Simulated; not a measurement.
Input and output of a self-consistent single point for PbO2 (Cmm2, 6 atoms in the cell) (unnamed code)

Level of theory: PBE (plane waves, PAW; the unnamed code).

This input was run:

Input for the unnamed code:
```yaml
crystal:
  lattice:
    - [4.97488000, 0.00000000, 0.00000000]
    - [0.00000000, 4.97488000, 0.00000000]
    - [0.00000000, 0.00000000, 3.40017000]
  atoms:
    - { symbol: Pb, position: [0.00000000, 0.00000000, 0.01470500] }
    - { symbol: Pb, position: [0.50000000, 0.50000000, 0.50000000] }
    - { symbol: O, position: [0.30700000, 0.30700000, 0.00000000] }
    - { symbol: O, position: [0.80700000, 0.19300000, 0.50000000] }
    - { symbol: O, position: [0.19300000, 0.80700000, 0.50000000] }
    - { symbol: O, position: [0.69300000, 0.69300000, 0.00000000] }
basis:
  ecutwfc: 420.0 eV
kpoints:
  mp_grid: { grid: [5, 5, 7] }
hamiltonian:
  xc: pbe
  pseudopotentials: { kind: paw }
scf:
  occupations: { method: fermi_dirac, width: 0.1 eV }
output:
  forces: true
  eigenvalues: true
  stress: true
```

The program printed (abridged):

```
WARN dft: RAYON_NUM_THREADS=1 ignored (pool sized by the plan → 1); use --threads N
Pseudopotentials: kind: paw
Pseudopotential: Pb, paw, valence charge 14
Pseudopotential: O, paw, valence charge 6
Crystal: 6 atoms, lattice volume = 84.152 Å³
Basis set: ecut = 420 eV, 1623 PW (Γ), exchange–correlation on 72×72×48 points (8 copies of the dense FFT grid, shifted against one another)
Bands: 32, of which v1, the nominal top of the filled ones, is band 26 counted from 1 (25 counted from 0)
Symmetry: 4 space group operations
Space group: Cmm2 (ITA 35), of the structure as read, at distance tolerance 4.4e-5 Å
k-points: 36 of 175 (time reversal used)
Initial density: superposition of atomic densities (neutral atoms: chi_scale 0, normalization atom), corrected by the library's trained network
Initial wavefunctions: pseudopotential atomic-orbital guess
Eigensolver: davidson
Functional: x = pbe(κ = 0.804, μ = 0.2195149727645171), c = pbe(β = 0.06672455060314922)
SCF iter   1: F=—  HF=-26077.347681 eV  |F-HF|=—  |Δ(HF+E_count)|=         —  Δρ=3.42e-3  dr2=7.27e-3  ethr=1.77e-3  ⟨swp⟩=6.2  Hψ=5203  notcnv=0  defer=4
all-band conjugate gradients solve this SCF's bands
preconditioner: auto → Resta (q_TF=auto, 2.518 Å⁻¹)
SCF iter   2: F=—  HF=-26077.347908 eV  |F-HF|=—  |Δ(HF+E_count)|=   2.27e-4  Δρ=1.50e-3  dr2=9.84e-4  ethr=1.40e-5  ⟨swp⟩=2.0  Hψ=2371  notcnv=0  defer=4
SCF iter   3: F=—  HF=-26077.348168 eV  |F-HF|=—  |Δ(HF+E_count)|=   2.60e-4  Δρ=7.12e-4  dr2=3.65e-4  ethr=1.89e-6  ⟨swp⟩=2.4  Hψ=1529  notcnv=0  defer=4
SCF iter   4: F=—  HF=-26077.348366 eV  |F-HF|=—  |Δ(HF+E_count)|=   1.98e-4  Δρ=1.27e-4  dr2=1.40e-5  ethr=7.01e-7  ⟨swp⟩=2.0  Hψ=1668  notcnv=0  defer=4
SCF iter   5: F=—  HF=-26077.348200 eV  |F-HF|=—  |Δ(HF+E_count)|=   1.66e-4  Δρ=1.37e-4  dr2=1.50e-5  ethr=2.70e-8  ⟨swp⟩=2.2  Hψ=2096  notcnv=0  defer=4
SCF iter   6: F=—  HF=-26077.348198 eV  |F-HF|=—  |Δ(HF+E_count)|=   1.75e-6  Δρ=3.91e-5  dr2=1.21e-6  ethr=2.70e-8  ⟨swp⟩=2.0  Hψ=1478  notcnv=0  defer=4
SCF iter   7: F=-26077.348198 eV  HF=-26077.348198 eV  |F-HF|=1.31e-8  |Δ(HF+E_count)|=   9.98e-8  Δρ=5.75e-6  dr2=3.48e-8  ethr=1.92e-10  ⟨swp⟩=9.4  Hψ=6586  notcnv=0
SCF 1 converged in 7 iterations: F = -26077.348198 eV  dr2 = 3.48e-8
SCF converged after 7 iterations
Free energy (F): -26077.348198 eV
Harris-Foulkes:  -26077.348198 eV  (|F-HF|=1.31e-8)
Internal energy: -26077.333751 eV  (E = F + TS)
E sigma→0 (E₀):  -26077.340975 eV
Entropy (-TS):   -0.014447 eV (-2.408 meV/atom)
Fermi energy:    8.247075 eV
--- Per-component energies (eV) ---
  E_band       = -79.129085
  E_kinetic    = 1283.381091
  E_local      = -3417.224962  (includes V_loc(G=0)·N_el)
  E_nonlocal   = 904.591628
  E_hartree    = 1316.263551
  E_xc         = -726.891850
  E_vxc        = -630.541775  (∫ρ·V_xc dr)
  E_paw        = -21468.833580  (= ΣΔE_a)
  E_vpaw       = -851.873792  (= ΣTr[D̂ρ^β])
  E_aug_tail   = 0.009638  (compensation charges beyond the density's cutoff)
  E_ewald      = -3968.629267
  E_smearing   = -0.014447  (= −TS)
  E_closure    = -0.000000  (closes the sum)
  Σ components = -26077.348198   (vs F -26077.348198, Δ=0.00e0)
--- Forces (eV/Å), atoms counted from 1 ---
  atom   1  Pb     0.00000000     0.00000000    -0.76349297
  atom   2  Pb     0.00000000    -0.00000000    -0.00414586
  atom   3  O     -0.01398624    -0.01398624     0.00099764
  atom   4  O     -0.04093329     0.04093329     0.38282325
  atom   5  O      0.04093329    -0.04093329     0.38282325
  atom   6  O      0.01398624     0.01398624     0.00099764
  max |Σ_I F_I| component: 2.96e-6 eV/Å
--- Stress (GPa, compression-positive) ---
        6.915565      -0.133276      -0.000000
       -0.133276       6.915565      -0.000000
       -0.000000      -0.000000       8.457437
  P = ⅓ Tr σ = 7.4295 GPa (74.295 kbar)
  The stress holds the Pulay correction. Without it, at fixed plane waves, as pw.x and ABINIT print it: P = 6.8486 GPa
--- Band table (eV; the first three rows and the last of 36) ---
  k-point 0: bands = ["-10.2520", "-10.1423", "-8.5207", "-8.4753", "-7.4968", "-7.2834", "-7.2456", "-7.2098", "-7.0685", "-6.9548", "-6.9158", "-6.8921", "-6.8911", "-4.7851", "-0.0137", "4.7025", "4.7505", "4.7520", "5.9782", "6.2168", "6.3127", [...]
  k-point 1: bands = ["-10.1013", "-10.0328", "-8.8918", "-8.8635", "-7.4537", "-7.2269", "-7.0551", "-6.9705", "-6.9661", "-6.9478", "-6.9175", "-6.6938", "-6.6788", "-4.9427", "-0.1013", "4.4615", "4.6855", "4.9029", "4.9048", "6.0616", "6.6718", [...]
  k-point 2: bands = ["-9.7739", "-9.7316", "-9.3916", "-9.3728", "-7.2985", "-7.0913", "-7.0207", "-7.0103", "-7.0091", "-6.9253", "-6.9250", "-5.9314", "-5.9239", "-5.4343", "-0.1463", "2.6859", "4.7141", "5.1477", "5.1497", "5.9130", "5.9136", [...]
  k-point 35: bands = ["-9.8664", "-9.6937", "-9.4459", "-9.2155", "-7.0728", "-7.0643", "-6.9514", "-6.9473", "-6.9420", "-6.9212", "-6.7407", "-6.4552", "-5.4227", "-5.2284", "0.2651", "0.4718", "4.2211", "4.2473", "4.8792", "5.9996", "6.1695", [...]
```

The run converged in 7 iterations.

The starting cell has typed, rounded lattice constants, without a prior relaxation at this level. Its lattice was rescaled by up to half a per cent. One atom was moved a little off its site on purpose. Spin-orbit coupling is off. With a pressure of about 7 GPa the cell is away from its equilibrium volume at this level. The unnamed code's pressure includes its estimate of the finite-basis (Pulay) stress. Without the estimate this run gives 6.85 GPa. A gap is left out here, as mesh or smearing make it unsure.
